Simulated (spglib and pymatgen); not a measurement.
The cell below is in an arbitrary setting: basis, origin, orientation and order of atoms are not standard.

```yaml
crystal:
  lattice:
    - [-7.48717, -5.92724, 7.19976]
    - [-4.00782, 4.57336, -4.16449]
    - [0.47142, -0.35470, -7.34665]
  atoms:
    - { symbol: Co, position: [0.34224, 0.11894, 0.36634] }
    - { symbol: Co, position: [0.34224, 0.79072, 0.03812] }
    - { symbol: Co, position: [0.84224, 0.79072, 0.53812] }
    - { symbol: Co, position: [0.84224, 0.11894, 0.86634] }
    - { symbol: Co, position: [0.84224, 0.44716, 0.19456] }
    - { symbol: Co, position: [0.34224, 0.44716, 0.69456] }
    - { symbol: Ga, position: [0.59224, 0.56962, 0.95154] }
    - { symbol: Ga, position: [0.09224, 0.45414, 0.56702] }
    - { symbol: Ga, position: [0.09224, 0.66826, 0.78114] }
    - { symbol: Ga, position: [0.40003, 0.45439, 0.08868] }
    - { symbol: Ga, position: [0.26955, 0.11905, 0.95970] }
    - { symbol: Ga, position: [0.91493, 0.45289, 0.93892] }
    - { symbol: Ga, position: [0.41493, 0.78499, 0.43914] }
    - { symbol: Ga, position: [0.91493, 0.11905, 0.60508] }
    - { symbol: Ga, position: [0.59224, 0.99723, 0.73805] }
    - { symbol: Ga, position: [0.76955, 0.78499, 0.79376] }
    - { symbol: Ga, position: [0.41493, 0.11883, 0.77298] }
    - { symbol: Ga, position: [0.59224, 0.78374, 0.16566] }
    - { symbol: Ga, position: [0.90003, 0.78349, 0.25958] }
    - { symbol: Ga, position: [0.09224, 0.24065, 0.99463] }
    - { symbol: Ga, position: [0.78445, 0.45439, 0.47310] }
    - { symbol: Ga, position: [0.28445, 0.78349, 0.64400] }
    - { symbol: Ga, position: [0.76955, 0.11883, 0.12760] }
    - { symbol: Ga, position: [0.26955, 0.45289, 0.29354] }
    - { symbol: Tb, position: [0.09224, 0.11576, 0.44762] }
    - { symbol: Tb, position: [0.59224, 0.45022, 0.61316] }
    - { symbol: Tb, position: [0.09224, 0.78766, 0.11952] }
    - { symbol: Tb, position: [0.59224, 0.12212, 0.28506] }
```

Task: Find the space group, the conventional cell and the occupied Wyckoff positions.

Result: Orthorhombic, point group mmm, Pearson symbol oS56; the primitive cell holds 28 atoms. Sites, in one of the equivalent choices of origin:

Space group Cmcm (No. 63); a = 12.7597 Å, b = 7.3807 Å, c = 9.4183 Å, α = β = γ = 90.00°

| atom | site | symmetry | x | y | z |
|---|---|---|---|---|---|
| Tb | 8g | ..m | 0.1641 | 0.1672 | 0.2500 |
| Ga | 16h | 1 | 0.3331 | 0.3330 | 0.0727 |
| Ga | 8f | m.. | 0.0000 | 0.3355 | 0.0578 |
| Ga | 4c | m2m | 0.0000 | 0.1217 | 0.7500 |
| Ga | 8g | ..m | 0.3929 | 0.0577 | 0.2500 |
| Co | 4a | 2/m.. | 0.0000 | 0.0000 | 0.0000 |
| Co | 8e | 2.. | 0.3282 | 0.0000 | 0.0000 |

Structure: Materials Project mp-1193699, relaxed with DFT. Worked out with spglib and pymatgen to 0.01 Å.
